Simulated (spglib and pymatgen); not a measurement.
Film: CdSnF6, R-3, hexagonal axes (No. 148), a = b = 5.2550 Å, c = 14.8502 Å, α = β = 90.00°, γ = 120.00°.

Substrate: Pt, Fm-3m (No. 225), a = b = c = 3.9432 Å, α = β = γ = 90.00°; face (111).

Problem. Find a small coincidence cell for low-index faces of CdSnF6 on Pt (111), and its misfit.

Solution. Several could match; the one computed here: lattice matching after Zur and McGill, cells up to 250 Å², about 3 % in length and 1 % in angle, strain as put on the film; geometry alone, chemistry at the interface ignored.

| film face | film meshes | substrate meshes | area (Å²) | side 1 (Å) | side 2 (Å) | angle (°) | strain 1 (%) | strain 2 (%) |
|---|---|---|---|---|---|---|---|---|
| (001) | 7 | 25 | 168.3 | 13.94 | 13.94 | 60.0 | +0.3 | +0.3 |
| (100) | none | – | – | – | – | – | – | – |
| (110) | 3 | 19 | 127.9 | 10.05 | 12.78 | 84.8 | -2.9 | -2.5 |
| (012) | 5 | 23 | 154.9 | 12.15 | 12.78 | 85.7 | +1.2 | +0.2 |

Pt: Coordinates from mp-126 of the Materials Project (computed, not measured).

Coordinates from mp-13907 of the Materials Project (computed, not measured). Worked out with spglib and pymatgen to 0.01 Å.
